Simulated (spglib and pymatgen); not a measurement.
The cell below is in an arbitrary setting: basis, origin, orientation and order of atoms are not standard.

```
Zr3Si2
1.0
    0.00000     0.00000     3.71374
    7.10277    -7.10277     0.00000
    0.00000     7.10277     0.00000
Si Zr
4 6
Direct
  0.42998   0.22398   0.63956
  0.42998   0.72398   0.39586
  0.42998   0.98028   0.15216
  0.42998   0.48028   0.39586
  0.42998   0.10213   0.89586
  0.92998   0.27620   0.39586
  0.92998   0.42806   0.04772
  0.92998   0.92806   0.39586
  0.92998   0.77620   0.74400
  0.42998   0.60213   0.89586
```

Reduce this cell to its standard setting and name the space group.

Tetragonal, point group 4/mmm, Pearson symbol tP10; the primitive cell holds 10 atoms. Sites, in one of the equivalent choices of origin:

Space group P4/mbm (No. 127); a = 7.1028 Å, b = 7.1028 Å, c = 3.7137 Å, α = 90.00°, β = 90.00°, γ = 90.00°

```csv
atom,site,symmetry,x,y,z
Zr,4h,m.2m,0.3259,0.1741,0.5000
Zr,2a,4/m..,0.0000,0.0000,0.0000
Si,4g,m.2m,0.1219,0.3781,0.0000
```

Structure: Materials Project mp-1207024, relaxed with DFT. (spglib and pymatgen; tolerance 0.01 Å.)
